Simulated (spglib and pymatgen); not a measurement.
Film: ZrCoH3, Cmcm (No. 63), a = 3.4820 Å, b = 10.4611 Å, c = 4.3691 Å, α = β = γ = 90.00°.

Substrate: Al2O3, R-3c, hexagonal axes (No. 167), a = b = 4.8050 Å, c = 13.1162 Å, α = β = 90.00°, γ = 120.00°; face (110).

Problem. How well do low-index faces of ZrCoH3 match Al2O3 (110)? Give a small common cell within about 3 % in length and 1 % in angle.

Solution. Several could match; the one computed here: lattice matching after Zur and McGill, cells up to 250 Å², about 3 % in length and 1 % in angle, strain as put on the film; geometry alone, chemistry at the interface ignored.

```json
[
 {"film face": "(100)", "film meshes": "none", "substrate meshes": "–", "area (Å²)": "–", "side 1 (Å)": "–", "side 2 (Å)": "–", "angle (°)": "–", "strain 1 (%)": "–", "strain 2 (%)": "–"},
 {"film face": "(010)", "film meshes": "12", "substrate meshes": "5", "area (Å²)": "181.9", "side 1 (Å)": "9.17", "side 2 (Å)": "19.91", "angle (°)": "85.1", "strain 1 (%)": "-2.5", "strain 2 (%)": "+2.2"},
 {"film face": "(001)", "film meshes": "6", "substrate meshes": "3", "area (Å²)": "109.2", "side 1 (Å)": "7.06", "side 2 (Å)": "15.53", "angle (°)": "84.2", "strain 1 (%)": "+1.4", "strain 2 (%)": "-1.6"},
 {"film face": "(110)", "film meshes": "3", "substrate meshes": "2", "area (Å²)": "72.8", "side 1 (Å)": "7.06", "side 2 (Å)": "10.36", "angle (°)": "84.2", "strain 1 (%)": "+0.4", "strain 2 (%)": "+0.2"}
]
```

Al2O3: Structure: Materials Project mp-1143, relaxed with DFT.

Structure: Materials Project mp-1188065, relaxed with DFT. By spglib and pymatgen, symprec 0.01 Å.
